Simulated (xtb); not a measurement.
Br4Ge, charge -1, doublet, geometry from GFN2-xTB (a state made from the parent by changing its charge; the spin is typed, not shown lowest); GFN2-xTB run with xtb.

Here is a job for xtb.
```
$ xtb mol.xyz --gfn 2 --chrg -1 --uhf 1 --json

# file mol.xyz
5

Br     2.11959711    -1.33425393     1.19026369
Ge     0.24261362     0.09566994    -0.05706892
Br    -1.08687086    -1.65327792    -1.23726846
Br    -1.30450441     0.71028586     1.79978100
Br     0.04995999     2.18977633    -1.70059893
```

**Question.** What does xtb print? Leave out banner, timings and long lists.

**Answer.** 
```
   ID    Z sym.   atoms
    1   35 Br     1, 3-5
    2   32 Ge     2

           -------------------------------------------------
          |                Calculation Setup                |
           -------------------------------------------------

           -------------------------------------------------
          |                 G F N 2 - x T B                 |
           -------------------------------------------------

          ...................................................
          :                      SETUP                      :
          :.................................................:
          :  # basis functions                  50          :
          :  # atomic orbitals                  45          :
          :  # shells                           15          :
          :  # electrons                        33          :
          :  max. iterations                   250          :
          :  Hamiltonian                  GFN2-xTB          :
          :  restarted?                      false          :
          :  GBSA solvation                  false          :
          :  PC potential                    false          :
          :  electronic temp.          300.0000000     K    :
          :  accuracy                    1.0000000          :
          :  -> integral cutoff          0.2500000E+02      :
          :  -> integral neglect         0.1000000E-07      :
          :  -> SCF convergence          0.1000000E-05 Eh   :
          :  -> wf. convergence          0.1000000E-03 e    :
          :  Broyden damping             0.4000000          :
          :  net charge                         -1          :
          :  unpaired electrons                  1          :
          ...................................................

 iter      E             dE          RMSdq      gap      omega  full diag
   1    -18.2247301 -0.182247E+02  0.116E+01    3.09       0.0  T
   2    -17.3937845  0.830946E+00  0.126E+01    6.08       1.0  T
   3    -18.7128125 -0.131903E+01  0.569E+00    4.03       1.0  T
   4    -18.7293941 -0.165816E-01  0.271E+00    4.31       1.0  T
   5    -18.7586022 -0.292081E-01  0.114E+00    4.80       1.0  T
   6    -18.7599614 -0.135924E-02  0.370E-01    4.79       1.0  T
   7    -18.7596487  0.312683E-03  0.321E-01    4.73       1.0  T
   8    -18.7600416 -0.392844E-03  0.116E-01    4.76       1.0  T
   9    -18.7600643 -0.227228E-04  0.601E-02    4.77       1.0  T
  10    -18.7600448  0.195112E-04  0.698E-02    4.78       1.0  T
  11    -18.7600685 -0.237208E-04  0.290E-02    4.77       1.5  T
  12    -18.7600684  0.101990E-06  0.109E-02    4.77       4.1  T
  13    -18.7600686 -0.219950E-06  0.167E-03    4.77      26.8  T
  14    -18.7600686 -0.408271E-08  0.890E-04    4.77      50.3  T
  15    -18.7600686 -0.161892E-08  0.200E-04    4.77     224.1  T

   *** convergence criteria satisfied after 15 iterations ***

         :::::::::::::::::::::::::::::::::::::::::::::::::::::
         ::                     SUMMARY                     ::
         :::::::::::::::::::::::::::::::::::::::::::::::::::::
         :: total energy             -18.758208089343 Eh    ::
         :: gradient norm              0.000009297612 Eh/a0 ::
         :: HOMO-LUMO gap              4.766150505720 eV    ::
         ::.................................................::
         :: SCC energy               -18.760059848498 Eh    ::
         :: -> isotropic ES            0.080628340245 Eh    ::
         :: -> anisotropic ES         -0.005524052857 Eh    ::
         :: -> anisotropic XC         -0.017752706096 Eh    ::
         :: -> dispersion             -0.007873664257 Eh    ::
         :: repulsion energy           0.001851759154 Eh    ::
         :: add. restraining           0.000000000000 Eh    ::
         :: total charge              -0.999999999315 e     ::
         :::::::::::::::::::::::::::::::::::::::::::::::::::::

           -------------------------------------------------
          |                Property Printout                |
           -------------------------------------------------

    * Orbital Energies and Occupations

         #    Occupation            Energy/Eh            Energy/eV
      -------------------------------------------------------------
         1        2.0000           -0.7147686             -19.4498
       ...           ...                  ...                  ...
         5        2.0000           -0.5208179             -14.1722
         6        2.0000           -0.3230927              -8.7918
         7        2.0000           -0.3180282              -8.6540
         8        2.0000           -0.3164791              -8.6118
         9        2.0000           -0.2978981              -8.1062
        10        2.0000           -0.2962608              -8.0617
        11        2.0000           -0.2943967              -8.0109
        12        2.0000           -0.2897704              -7.8851
        13        2.0000           -0.2852100              -7.7610
        14        2.0000           -0.2839204              -7.7259
        15        2.0000           -0.2834717              -7.7137
        16        2.0000           -0.2834481              -7.7130
        17        1.0000           -0.2472504              -6.7280 (HOMO)
        18                         -0.0720976              -1.9619 (LUMO)
        19                         -0.0653470              -1.7782
        20                         -0.0432985              -1.1782
        21                          0.1503322               4.0907
        22                          0.1536847               4.1820
        23                          0.1584436               4.3115
        24                          0.1598650               4.3501
        25                          0.1664092               4.5282
        26                          0.1677022               4.5634
        27                          0.1690571               4.6003
        28                          0.1713678               4.6632
       ...                                ...                  ...
        45                          1.6646722              45.2980
      -------------------------------------------------------------
                  HL-Gap            0.1751528 Eh            4.7662 eV
             Fermi-level           -0.2122721 Eh           -5.7762 eV

     #   Z          covCN         q      C6AA      α(0)
     1  35 Br       0.730    -0.397   195.504    22.541
     2  32 Ge       3.081     0.453   203.004    27.511
     3  35 Br       0.813    -0.330   194.022    22.458
     4  35 Br       0.813    -0.330   194.022    22.458
     5  35 Br       0.730    -0.397   195.504    22.541

 Mol. C6AA /au·bohr⁶  :       4888.221622
 Mol. C8AA /au·bohr⁸  :     335466.662096
 Mol. α(0) /au        :        117.509159

Wiberg/Mayer (AO) data.
largest (>0.10) Wiberg bond orders for each atom

 ---------------------------------------------------------------------------
     #   Z sym  total        # sym  WBO       # sym  WBO       # sym  WBO
 ---------------------------------------------------------------------------
     1  35 Br   0.910 --     2 Ge   0.615     5 Br   0.124
     2  32 Ge   2.954 --     3 Br   0.862     4 Br   0.862     1 Br   0.615
                             5 Br   0.615
     3  35 Br   1.091 --     2 Ge   0.862
     4  35 Br   1.091 --     2 Ge   0.862
     5  35 Br   0.910 --     2 Ge   0.615     1 Br   0.124
 ---------------------------------------------------------------------------

Topologies differ in total number of bonds
Writing topology from bond orders to xtbtopo.mol

molecular dipole:
                 x           y           z       tot (Debye)
 q only:        0.070       0.028      -0.017
   full:        0.620       0.245      -0.146       1.735
molecular quadrupole (traceless):
                xx          xy          yy          xz          yz          zz
 q only:        2.747       4.299      -2.423      -3.445       5.410      -0.324
  q+dip:        4.586       5.832      -3.351      -4.472       5.869      -1.235
   full:        4.611       5.793      -3.333      -4.429       5.735      -1.278

           -------------------------------------------------
          | TOTAL ENERGY              -18.758208089343 Eh   |
          | GRADIENT NORM               0.000009297612 Eh/α |
          | HOMO-LUMO GAP               4.766150505720 eV   |
           -------------------------------------------------

normal termination of xtb
```
